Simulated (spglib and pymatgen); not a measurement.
The cell below is in an arbitrary setting: basis, origin, orientation and order of atoms are not standard.

```xyz
24
Lattice="23.2877 0.0000 8.7698 11.6438 4.3694 8.7698 11.6438 -4.3694 8.7698" Properties=species:S:1:pos:R:3 pbc="T T T"
K      5.7776     0.4188     4.0928
K     17.4214     0.4188     8.4776
K     18.1489     0.4188    12.8625
K     13.7722     0.4188     8.4776
K     29.7927     0.4188    17.2474
K     21.7981     0.4188    12.8625
K     25.4160     0.4188    12.8625
K     33.4419     0.4188    17.2474
Sn    33.2847    -3.9506    17.2474
Sn    21.6409    -3.9506    12.8625
Sn    25.5732     0.4188    17.2474
Sn    37.2171     0.4188    21.6323
Te    15.4480    -1.1959    11.2380
Te    35.2509    -2.4918    18.7091
Te    23.6071    -2.4918    11.4009
Te    23.6071    -1.0400    15.7857
Te    20.1223    -1.1959    10.1021
Te    11.9632    -1.0400     5.5544
Te    27.0918     2.0335    15.6229
Te    20.1223     3.1735    11.2380
Te    31.7661    -2.3359    15.6229
Te    27.0918    -2.3359    14.4870
Te    15.4480     3.1735    10.1021
Te     8.4785     2.0335     5.7173
```

Question: Reduce this cell to its standard setting and name the space group.

Answer: Orthorhombic, point group mmm, Pearson symbol oS48; the primitive cell holds 24 atoms. Sites, in one of the equivalent choices of origin:

Space group Cmce (No. 64); a = 23.2877 Å, b = 8.7388 Å, c = 8.7698 Å, α = β = γ = 90.00°

```csv
atom,site,symmetry,x,y,z
K,8d,2..,0.0777,0.0000,0.0000
K,8d,2..,0.2344,0.0000,0.0000
Sn,8d,2..,0.4156,0.0000,0.0000
Te,16g,1,0.1496,0.1848,0.3148
Te,8f,m..,0.0000,0.3331,0.1667
```

The structure is the DFT-relaxed one (GGA, GGA+U or r2SCAN) of Materials Project entry mp-29835. Worked out with spglib and pymatgen to 0.01 Å.
